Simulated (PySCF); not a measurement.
These are PBE-D3(BJ)/def2-TZVP // PBE-D3(BJ)/def2-SVP (PySCF 2.14.0) values and carry that method's errors. Gas-phase values, no solvent. One relaxed conformer stands for a flexible species; it need not be the lowest. 

Reference species: [Zr(OH)4] (neutral, multiplicity 1).

```yaml
mean_distance_from_the_central_atom_to_its_bonded_neighbours: 1.939 Å
charge on the central atom (Mulliken): 1.62 e
HOMO: -6.77 eV
```

After one change: the mean distance from the central atom to its bonded neighbours falls by 0.065 Å; the charge on the central atom (Mulliken) falls by 0.77 e; the HOMO increases by 0.07 eV.

### Question
Name the change that produced these shifts. The new species is one of these.
A) [Zr(OH)3(H)]
B) [Zr(OH)2(H)2]
C) [Zr(OH)(H)3]
D) [Zr(H)4]

### Answer
C, [Zr(OH)(H)3]
